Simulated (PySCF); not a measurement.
Gas-phase reaction: GaBr + 6 NH₂ = GaH₃.NH₃ + 5 NH + HBr

Method: PySCF energies plus ideal-gas RRHO corrections (1 bar). † marks an energy on the PBE0/def2-TZVP geometry and frequencies. MP2 and CCSD(T) freeze the core. Open shells (unrestricted): NH₂ (multiplicity 2), NH (multiplicity 3); the rest are closed-shell singlets. Br, Ga: all electrons, no relativistic terms. Adducts (GaH₃.NH₃) have no counterpoise correction, and HF, PBE, BLYP, B3LYP and PBE0 lack dispersion. GaH₃.NH₃: computed as isolated molecules; such fragments, hydroxides, amides, oligomers or adducts are transient or little studied in the gas. MP2 isn't extrapolated to the basis-set limit. CCSD(T) isn't extrapolated to the basis-set limit.

MP2/def2-SVP† gives ΔH°(298 K) = 546 kJ.

### Question
What do CCSD(T)/def2-SVP†, ωB97X-V/def2-TZVP†, M06-2X/def2-TZVP† give?

### Answer
CCSD(T)/def2-SVP†: 528 kJ; ωB97X-V/def2-TZVP†: 653 kJ; M06-2X/def2-TZVP†: 647 kJ. For scale, ΔH°(298 K) is 546 kJ at this level, 653 kJ at ωB97M-V/def2-TZVP†, and runs from 265 to 1188 kJ over the 20 levels computed.
